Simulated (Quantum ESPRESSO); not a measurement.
Field gradients of Rb$_{2}$LiYBr$_{6}$ from the PAW reconstruction of the field gradient on a scalar-relativistic PBE ground state (a modified build of Quantum ESPRESSO, JTH datasets). The input of pw.x:

```
&CONTROL
  calculation = 'scf'
  prefix = 'x'
  pseudo_dir = './pseudo'
  outdir = './out'
  tprnfor = .true.
/
&SYSTEM
  ibrav = 0
  nat = 10
  ntyp = 4
  ecutwfc = 40
  ecutrho = 160
  occupations = 'fixed'
  nbnd = 41
/
&ELECTRONS
  conv_thr = 1e-11
/
ATOMIC_SPECIES
Rb 85.468 Rb.GGA_PBE-JTH.UPF
Li 6.940 Li.GGA_PBE-JTH.UPF
Y 88.906 Y.GGA_PBE-JTH.UPF
Br 79.904 Br.GGA_PBE-JTH.UPF
CELL_PARAMETERS angstrom
    0.000000000000     5.550355000000     5.550355000000
    5.550355000000     0.000000000000     5.550355000000
    5.550355000000     5.550355000000     0.000000000000
ATOMIC_POSITIONS crystal
Rb     0.750000000000     0.750000000000     0.750000000000
Rb     0.250000000000     0.250000000000     0.250000000000
Li     0.500000000000     0.500000000000     0.500000000000
Y      0.000000000000     0.000000000000     0.000000000000
Br     0.744566626882     0.255433373118     0.255433373118
Br     0.255433373118     0.744566626882     0.744566626882
Br     0.255433373118     0.744566626882     0.255433373118
Br     0.744566626882     0.255433373118     0.744566626882
Br     0.255433373118     0.255433373118     0.744566626882
Br     0.744566626882     0.744566626882     0.255433373118
K_POINTS automatic
4 4 4 0 0 0
```
The cell was made here from a computed Materials Project entry: Br5 and its equivalents moved by 0.04 Å along (1.00, 0.00, 0.00), space group kept. The parent is Rb2LiYBr6 in Fm-3m; whether this form has been observed was not checked. Stability against distortions was not tested. The run has no spin polarisation.

Vzz is the sum of three terms, each taken along its main axis: the smooth valence density, the ions (nucleus and frozen core) with the augmentation charges of all other spheres, and the all-electron minus smooth density in the atom's own sphere. The split hangs on the datasets.  Cores are frozen. Against all-electron runs on small test molecules, this scheme's |Vzz| missed by −5 % on Br.

```
site                          smooth valence density  ions and other spheres  own sphere  Vzz (a.u.)
----------------------------  ----------------------  ----------------------  ----------  ----------
Br (atoms 5, 6, 7, 8, 9, 10)                  -0.115                   0.144           ?           ?
```

Task: Some entries are withheld; supply them.

Result: 
- Br (atoms 5, 6, 7, 8, 9, 10), own sphere: 1.189
- Br (atoms 5, 6, 7, 8, 9, 10), Vzz (a.u.): 1.218
